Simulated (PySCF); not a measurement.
Gas-phase reaction: 3 Ge(CH3)4 + 2 GeH3 = 5 GeH2 + 4 C3H8

Energies from PySCF (xtb for GFN2), thermal terms from the rigid-rotor harmonic-oscillator model, ideal gas at 1 bar. † marks an energy on the PBE0/def2-TZVP geometry and frequencies; other levels use their own. MP2 and CCSD(T) freeze the core. 6-31G* has spherical d functions here. Open shells (unrestricted): GeH3 (multiplicity 2); the rest are closed-shell singlets. GFN2 has no spin-polarisation term. B3LYP is the form with VWN-RPA correlation. Ge: all electrons, no relativistic terms. GeH3, GeH2: computed as isolated molecules; such fragments, hydroxides, amides, oligomers or adducts are transient or little studied in the gas. MP2 isn't extrapolated to the basis-set limit; its ΔH°(298 K) is 749.5 kJ in def2-SVP and 907.5 kJ in def2-TZVPP. CCSD(T) isn't extrapolated to the basis-set limit. The harmonic model lacks anharmonicity and excited electronic states, which grow with temperature; levels with a mode under 35 cm⁻¹ are left out. Internal rotation in Ge(CH3)4, C3H8 is treated as a harmonic vibration of one conformer, which makes the entropy rough.

| level | ΔE electronic, kJ | ΔH°(298 K), kJ | ΔS°(298 K), J/K | ΔG°(1000 K), kJ |
|---|---|---|---|---|
| B3LYP/6-31G* | 544 | 516 | 577 | -18 |
| B3LYP/def2-TZVP† | 630 | 604 | 583 | 65 |
| CCSD(T)/def2-SVP† | 652 | 626 | 583 | 88 |
| GFN2-xTB | -207 | -231 | 552 | -738 |
| MP2/def2-SVP† | 775 | 749 | 583 | 211 |
| MP2/def2-TZVPP† | 933 | 907 | 583 | 369 |
| PBE/def2-TZVP† | 722 | 696 | 583 | 158 |
| PBE0/def2-SVP† | 732 | 707 | 583 | 168 |
| PBE0/def2-TZVP | 768 | 743 | 583 | 204 |
| r2SCAN/def2-TZVP† | 846 | 820 | 583 | 282 |
| ωB97M-V/def2-TZVP† | 738 | 712 | 583 | 174 |
ΔH° is lowest at GFN2-xTB and highest at MP2/def2-TZVPP†. No reference value is set beside these.
